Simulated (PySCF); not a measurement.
These are B3LYP-D3(BJ)/def2-TZVP // PBE-D3(BJ)/def2-SVP (PySCF) values and carry that method's errors. All species are isolated molecules in the gas phase. One relaxed conformer stands for a flexible species; it need not be the lowest. B3LYP has the VWN-RPA correlation part, as in Gaussian. 

Reference species: [Zr(OCH3)(SH)3] (neutral, multiplicity 1).

```yaml
coordination_number: 4
mean_distance_from_the_central_atom_to_its_bonded_neighbours: 2.319 Å
```

Changed species: [Zr(OCH3)4] (0 of 4 OCH3 replaced by SH; the reference has 3 of 4 OCH3 replaced by SH).

### Question
Give the shifts of the coordination number and mean distance from the central atom to its bonded neighbours.

### Answer
the coordination number is nearly the same; the mean distance from the central atom to its bonded neighbours decreases by 0.374 Å, to 1.945 Å.
